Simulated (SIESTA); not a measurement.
Input and output of a self-consistent single point for ZnF2 (P4_2/mnm, 6 atoms in the cell) (SIESTA).

Computed with GGA PBE, numerical atomic orbitals DZP, PseudoDojo PBE standard norm-conserving potentials (rewritten from UPF to PSML) (SIESTA).

The change in words: lattice scaled by 0.98. Reference geometry:
```
CELL_PARAMETERS angstrom
      4.76925     0.00000     0.00000
      0.00000     4.76925     0.00000
      0.00000     0.00000     3.17706
ATOMIC_POSITIONS crystal
  Zn 0.50000 0.50000 0.50000
  Zn 0.00000 0.00000 0.00000
  F  0.69686 0.69686 0.00000
  F  0.30314 0.30314 0.00000
  F  0.80314 0.19686 0.50000
  F  0.19686 0.80314 0.50000
```

Reference input (self-consistent single point, DFT, GGA PBE, numerical atomic orbitals DZP, PseudoDojo PBE standard norm-conserving potentials (rewritten from UPF to PSML)): XC.functional = GGA; XC.authors = PBE; potentials = PseudoDojo PBE standard; PAO.BasisSize = DZP; PAO.EnergyShift = 0.005 Ry; MeshCutoff = 350 Ry; kgrid.MonkhorstPack = 5 5 7; OccupationFunction = FD; ElectronicTemperature = 20 meV; MaxSCFIterations = 150; SCF.Mixer.Method = Pulay; SCF.Mixer.Weight = 0.25. This run's input differs from it in these lines:

```diff
@@ -12,5 +12,5 @@
 %block LatticeVectors
-     9.012578210    0.000000000    0.000000000
-     0.000000000    9.012578210    0.000000000
-     0.000000000    0.000000000    6.003780840
+     8.832326683    0.000000000    0.000000000
+     0.000000000    8.832326683    0.000000000
+     0.000000000    0.000000000    5.883705753
 %endblock LatticeVectors
@@ -18,8 +18,8 @@
 %block AtomicCoordinatesAndAtomicSpecies
-     4.506289105    4.506289105    3.001890420  1
+     4.416163342    4.416163342    2.941852876  1
      0.000000000    0.000000000    0.000000000  1
-     6.280505251    6.280505251    0.000000000  2
-     2.732072958    2.732072958    0.000000000  2
-     7.238362063    1.774216146    3.001890420  2
-     1.774216146    7.238362063    3.001890420  2
+     6.154895172    6.154895172    0.000000000  2
+     2.677431511    2.677431511    0.000000000  2
+     7.093594852    1.738731831    2.941852876  2
+     1.738731831    7.093594852    2.941852876  2
 %endblock AtomicCoordinatesAndAtomicSpecies
```

Output (repeated stretches shortened):

```
        iscf     Eharris(eV)        E_KS(eV)     FreeEng(eV)     dDmax    Ef(eV) dHmax(eV)
   scf:    1   -14034.999585   -14048.032376   -14048.032834  1.449078 -1.118160 20.136920
   scf:    2   -14067.674897   -14059.301029   -14059.301029  0.488777 -3.225920  8.766371
   scf:    3   -14062.046849   -14061.175153   -14061.175153  0.298830 -4.911466  1.458358
   scf:    4   -14060.653161   -14061.007156   -14061.007156  0.196140 -3.244412  3.637439
   scf:    5   -14061.369459   -14061.210405   -14061.210405  0.099865 -2.437658  1.025249
   [... 2 lines left out ...]
   scf:    8   -14061.230487   -14061.230496   -14061.230496  0.001738 -2.160651  0.018037
   scf:    9   -14061.230506   -14061.230502   -14061.230502  0.000631 -2.156983  0.004379
   scf:   10   -14061.230503   -14061.230502   -14061.230502  0.000199 -2.155830  0.000028
   scf:   11   -14061.230502   -14061.230502   -14061.230502  0.000001 -2.155834  0.000021
SCF Convergence by DM+H criterion
max |DM_out - DM_in|         :     0.0000011437
max |H_out - H_in|      (eV) :     0.0000211058
SCF cycle converged after 11 iterations

Using DM_out to compute the final energy and forces

siesta: E_KS(eV) =           -14061.2305

siesta: E_KS - E_eggbox =    -14061.2305

siesta: Atomic forces (eV/Ang):
     1    0.000000    0.000000   -0.000000
     2   -0.000000   -0.000000   -0.000000
     3    0.053142    0.053142    0.000000
     4   -0.053142   -0.053142   -0.000000
     5   -0.053142    0.053142    0.000000
     6    0.053142   -0.053142    0.000000
   Tot    0.000000    0.000000   -0.000000
   Max    0.053142
   Res    0.035428    sqrt( Sum f_i^2 / 3N )
   Max    0.053142    constrained

   [... lines left out ...]
siesta: FreeEng =    -14061.230502
   [... lines left out ...]
siesta:    -0.038677    0.000000   -0.000000
siesta:     0.000000   -0.038677   -0.000000
siesta:    -0.000000   -0.000000   -0.054400

siesta: Cell volume =         68.014983 Ang**3

siesta: Pressure (static):
siesta:                Solid            Molecule  Units
siesta:           0.00047833          0.00048397  Ry/Bohr**3
siesta:           0.04391836          0.04443584  eV/Ang**3
siesta:          70.36496470         71.19406838  kBar
```

The run converged in 11 iterations. Against the reference run the free energy rises by 13.2 meV/atom, the pressure goes from -0.82 to 7.04 GPa, the largest force goes from 0.041 to 0.075 eV/Å and the gap on the mesh goes from 4.207 to 4.371 eV.

The starting cell comes from a database of computed structures (which also holds hypothetical and non-ambient phases and stackings), without a prior relaxation at this level. Its lattice was rescaled by a random factor within 2.5 % of one. For this run, on top of that: lattice scaled by 0.98. Values carry the incompleteness of an atom-centred basis. With a pressure of about 7 GPa the cell is away from its equilibrium volume at this level.
